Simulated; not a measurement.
## Band gap (eV) in related cells

Cell A: SiO2 (quartz, P3₂21), 9 atoms in the cell, k-point mesh 12×12×6 on the run's own vectors. Conventional cell: a = 5.0198 Å, b = 5.0198 Å, c = 5.5090 Å, α = 90.00°, β = 90.00°, γ = 120.00°.

Cell B: Si3N4 (P31c), 28 atoms in the cell, k-point mesh 6×5×5 on the run's own vectors. Conventional cell: a = b = 7.8131 Å, c = 5.6609 Å, α = β = 90.00°, γ = 120.00°.

Computed with an electronic-structure code (plane waves, PAW), the program's default PAW set, cutoff 500 eV. The structures are at rest with PBE; other levels are single points on them. Neutral cells; Fermi-Dirac smearing of at most 0.05 eV in the solids, energies taken to zero width. The lattices are those relaxed with PBE, so at other levels the solids can be strained. Larger cells are relaxed from a start prepared with the learned potential CHGNet, on a coarser mesh till forces fall under 0.03 eV/Å, which some starts already meet. No structure search was made; lower ones may exist. A dispersion term ran beside these levels; it doesn't touch the electrons. Gaps are highest filled to lowest empty Kohn-Sham level on the run's k-point mesh, states of defects and surfaces included; edges off the mesh make the true gap smaller, and under 0.08 eV counts as none; a gap is called direct where the least direct separation is within 0.02 eV of it.

| system | r2SCAN |
|---|---|
| A | 6.33 (indirect) |
| B | 5.26 |

With r2SCAN the value of A exceeds that of B by 1.07 eV.

The program is a code for electronic structure.
